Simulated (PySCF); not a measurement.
Sn(H)(Me)(NH2)2 (CH8N2Sn), SMILES [CH3][SnH]([NH2])[NH2]. Geometry optimised at PBE-D3(BJ)/def2-SVP. The structure was generated by enumeration; whether it is a known compound was not checked. The def2 effective core potentials stand for the cores of Sn; spin–orbit coupling is left out. The values are those of a single conformer.

Computed equilibrium geometry at PBE-D3(BJ)/def2-SVP (PySCF confirms it by a frequency run) as Cartesian coordinates in Å (one conformer of several):
```xyz
12

Sn    -0.0120    -0.0990    -0.2138
C      1.8821    -0.2997     0.8040
N     -1.4054    -1.1191     0.9544
N     -0.2903     1.9413    -0.5362
H     -0.1012    -0.8287    -1.7797
H      1.8565    -1.1948     1.4536
H      2.0768     0.6007     1.4174
H      2.6933    -0.4083     0.0596
H     -2.3522    -1.0427     0.5559
H     -1.4661    -0.7091     1.8977
H     -1.1782     2.1235    -1.0253
H     -0.3535     2.4502     0.3574
```
Charge 0, spin multiplicity 1.
